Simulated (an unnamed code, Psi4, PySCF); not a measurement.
C₃H₈O, charge +1, doublet, at a GFN2-xTB geometry (a state made from the parent by changing its charge; the spin is typed, not shown lowest). Base run: R2SCAN/cc-pVDZ in PySCF.

PySCF was given this input:
```python
from pyscf import gto, scf, dft

mol = gto.Mole()
mol.atom = '''
    C    -1.11686068    0.91448982   -0.18267305
    C    -0.00600462   -0.10553909   -0.23022074
    C     1.42178445    0.38014405    0.02525684
    O    -0.23004934   -1.29325109    0.38519967
    H    -0.85733112    1.80854267   -0.74313154
    H    -1.30269267    1.20090080    0.85824662
    H    -2.06150487    0.52287621   -0.56590955
    H     0.10248991   -0.34324818   -1.33571515
    H     1.48797609    0.65481127    1.08373012
    H     2.15372029   -0.41439145   -0.12331973
    H     1.67146351    1.23495232   -0.59517657
    H    -1.14724139   -1.45300350    0.66550005
'''
mol.basis = 'cc-pvdz'
mol.charge = 1
mol.spin = 1
mol.verbose = 4
mol.build()

mf = dft.UKS(mol)
mf.xc = 'r2scan'
mf.kernel()
```

The same geometry, method and basis name were run in the unnamed code and Psi4 and PySCF, at each program's defaults and at the settings that a row names. The base is PySCF at its defaults. Differences at the defaults can come from grids, fitting, cores and function types together.

```tsv
code and settings	ΔE vs base (µEh)	basis functions	E (Eh)	SCF cycles
PySCF, defaults (exact integrals, its default grid, spherical functions)	0.0	96	-193.89611	12
Psi4, defaults (density fitting with its default set, its default grid, spherical functions)	-164	96	-193.89627	10
unnamed code, defaults (factorised integrals, its default grid, spherical functions)	-17.6	96	-193.89612	-
PySCF, density fitting with def2-universal-jkfit	-112	96	-193.89622	12
PySCF, fine grid	-25.0	96	-193.89613	12
Psi4, exact integrals, spherical functions, fine grid	-24.7	96	-193.89613	15
unnamed code, high accuracy	-15.3	96	-193.89612	-
```

Open shells are given as the SCF converged; they aren't shown to be the lowest states, and a large step between rows can be another state.
